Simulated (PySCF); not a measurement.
Gas-phase reaction: AlH₂Cl + Cl₂ + O → AlCl₃.H₂O

Method: PySCF energies plus ideal-gas RRHO corrections (1 bar). † marks an energy on the PBE0/def2-TZVP geometry and frequencies; other levels use their own. Open shells (unrestricted): O (multiplicity 3); the rest are closed-shell singlets. Spin-orbit splitting is ignored; it lowers the true energy and changes the entropy of O. Adducts (AlCl₃.H₂O) have no counterpoise correction, and HF, PBE, BLYP, B3LYP and PBE0 lack dispersion. AlH₂Cl, AlCl₃.H₂O: computed as isolated molecules; such fragments, hydroxides, amides, oligomers or adducts are transient or little studied in the gas.

PBE/def2-SVP gives ΔH°(298 K) = -1085 kJ.

Question: What do PBE0/def2-QZVP†, PBE0/def2-TZVP, LDA/def2-TZVP† give?

Answer: PBE0/def2-QZVP†: -1047 kJ; PBE0/def2-TZVP: -1041 kJ; LDA/def2-TZVP†: -1186 kJ. For scale, ΔH°(298 K) is -1085 kJ at this level, -1061 kJ at ωB97M-V/def2-TZVP†, and runs from -1207 to -836 kJ over the 20 levels computed († marks an energy on the PBE0/def2-TZVP geometry).
